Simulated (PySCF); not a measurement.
Gas-phase reaction: GeBr₂ + 4 Ge₂H₆ → 3 Ge₃H₈ + Br₂

Method: PySCF energies plus ideal-gas RRHO corrections (1 bar). † marks an energy on the PBE0/def2-TZVP geometry and frequencies; other levels use their own. MP2 freezes the core. All species are closed-shell singlets. Br, Ge: all electrons, no relativistic terms. MP2 isn't extrapolated to the basis-set limit; its ΔH°(298 K) is 142.4 kJ in def2-SVP and 123.9 kJ in def2-TZVPP. The harmonic model lacks anharmonicity and excited electronic states, which grow with temperature; levels with a mode under 35 cm⁻¹ are left out. Internal rotation in Ge₂H₆, Ge₃H₈ is treated as a harmonic vibration of one conformer, which makes the entropy rough. Soft modes under 120 cm⁻¹ make the harmonic entropy rough for GeBr₂.

```tsv
level	ΔE electronic, kJ	ΔH°(298 K), kJ	ΔS°(298 K), J/K	ΔG°(1600 K), kJ
MP2/def2-SVP†	138	142	-113	295
MP2/def2-TZVPP†	119	124	-113	276
PBE/def2-TZVP†	138	143	-113	296
PBE0/def2-TZVP	130	135	-113	288
r2SCAN/def2-TZVP†	133	138	-113	290
ωB97X-V/def2-TZVP†	124	129	-113	281
```
ΔH° is lowest at MP2/def2-TZVPP† and highest at PBE/def2-TZVP†. No reference value is set beside these.
